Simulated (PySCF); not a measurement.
Gas-phase reaction: SiHCl2 + SiCl + 2 HF → SiH3Cl + SiCl2F2

Energies from PySCF (xtb for GFN2), thermal terms from the rigid-rotor harmonic-oscillator model, ideal gas at 1 bar. † marks an energy on the PBE0/def2-TZVP geometry and frequencies; other levels use their own. 6-31G* has spherical d functions here. Open shells (unrestricted): SiHCl2 (multiplicity 2), SiCl (multiplicity 2, electronic degeneracy 4); the rest are closed-shell singlets. GFN2 has no spin-polarisation term. Spin-orbit splitting is ignored; it lowers the true energy and changes the entropy of SiCl. B3LYP is the form with VWN-RPA correlation. SiHCl2: computed as isolated molecules; such fragments, hydroxides, amides, oligomers or adducts are transient or little studied in the gas. The harmonic model lacks anharmonicity and excited electronic states, which grow with temperature; levels with a mode under 35 cm⁻¹ are left out.

ΔH° and ΔS° at 298 K: B3LYP/6-31G* -760 kJ, -310 J/K; B3LYP/def2-TZVP† -699 kJ, -309 J/K; BLYP/def2-TZVP† -667 kJ, -309 J/K; GFN2-xTB -786 kJ, -301 J/K; HF/6-31G* -711 kJ, -312 J/K.

Problem. With the heat capacities included, give log10 K (1 bar) at 500, 600, 1000, 1200, 2000 K from B3LYP/6-31G*, B3LYP/def2-TZVP†, BLYP/def2-TZVP†, GFN2-xTB, HF/6-31G*.

Solution. 
```tsv
T (K)	B3LYP/6-31G*	B3LYP/def2-TZVP†	BLYP/def2-TZVP†	GFN2-xTB	HF/6-31G*
500	63.2	56.9	53.5	66.3	57.9
600	49.9	44.7	41.9	52.6	45.5
1000	23.5	20.4	18.7	25.3	20.7
1200	16.9	14.3	12.9	18.6	14.6
2000	4.0	2.5	1.6	5.2	2.5
```
